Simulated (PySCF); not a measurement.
ClH₃OSi, SMILES O[SiH2]Cl.

The structure is a stationary point at r2SCAN-D4/def2-TZVP. The values are those of a single conformer.

Calculation: PySCF with r2SCAN-D4/def2-TZVP.

Frequencies are harmonic and unscaled.

Computed normal modes with their intensities:
```csv
mode,ν (cm⁻¹),IR (km/mol),moving atoms (share of kinetic energy)
1,203,49.9,"H 65 %, O 12 %, Cl 12 %, Si 11 %"
2,291,77.9,"O 44 %, H 33 %, Cl 14 %, Si 9 %"
3,537,88.9,"Si 49 %, Cl 44 %"
4,616,57.3,"H 82 %, Si 14 %"
5,734,25.8,H 97 %
6,834,157.8,"H 59 %, O 33 %, Si 8 %"
7,908,211.5,H 91 %
8,928,96.8,"H 44 %, O 31 %, Si 25 %"
9,975,102.9,"H 79 %, Si 15 %"
10,2235,112.6,H 97 %
11,2281,93.5,H 96 %
12,3861,95.3,H 94 %
```
